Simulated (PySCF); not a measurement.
Ge₂H₅, SMILES [GeH2][GeH3], multiplicity 2. Geometry: TPSSh-D3(BJ)/def2-TZVP. The isomer is the one that the SMILES or the coordinates give; other isomers of the formula were not compared.

The numbers are results of TPSSh-D3(BJ)/def2-TZVP run with PySCF, not measurements.

Harmonic wavenumbers (cm⁻¹): 101, 258, 363, 383, 549, 563, 784, 860, 883, 885, 2090, 2117, 2120, 2153, 2160. Rotational constants (GHz): 49.06, 2.171, 2.150; symmetry number 1.

Work out the zero-point energy and the ideal-gas rigid-rotor harmonic-oscillator thermochemistry at 298.15 K and 1 atm.

ZPE = ½ Σ hcν = ½ × 16270 cm⁻¹ = 97.31 kJ/mol. H − E(el) = 113.83 kJ/mol. Entropy in J/(mol K): translation 171.26, rotation 103.57, vibration 37.60, spin 5.76, total 318.20. G − E(el) = 18.96 kJ/mol. Cp = 80.62 J/(mol K). Modes under 150 cm⁻¹ make the vibrational entropy uncertain.
